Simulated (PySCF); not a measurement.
Gas-phase reaction: 2 GaNH₂ + N₂H₂ = Ga₂H₆ + 2 N₂

Energies from PySCF, thermal terms from the rigid-rotor harmonic-oscillator model, ideal gas at 1 bar. † marks an energy on the PBE0/def2-TZVP geometry and frequencies. CCSD(T) freezes the core. All species are closed-shell singlets. Ga: all electrons, no relativistic terms. GaNH₂, Ga₂H₆: computed as isolated molecules; such fragments, hydroxides, amides, oligomers or adducts are transient or little studied in the gas. CCSD(T) isn't extrapolated to the basis-set limit; its ΔH°(298 K) is -291.8 kJ in def2-SVP and -261.4 kJ in def2-TZVPP. The harmonic model lacks anharmonicity and excited electronic states, which grow with temperature; levels with a mode under 35 cm⁻¹ are left out.

| level | ΔE electronic, kJ | ΔH°(298 K), kJ | ΔS°(298 K), J/K | ΔG°(2500 K), kJ |
|---|---|---|---|---|
| CCSD(T)/def2-SVP† | -238 | -292 | -41 | -253 |
| HF/def2-TZVP† | -236 | -290 | -41 | -251 |
| M06-2X/def2-TZVP† | -147 | -200 | -41 | -162 |
| PBE/def2-TZVP† | -117 | -170 | -41 | -132 |
| PBE0/def2-SVP† | -139 | -192 | -41 | -154 |
ΔH° is lowest at CCSD(T)/def2-SVP† and highest at PBE/def2-TZVP†. No reference value is set beside these.
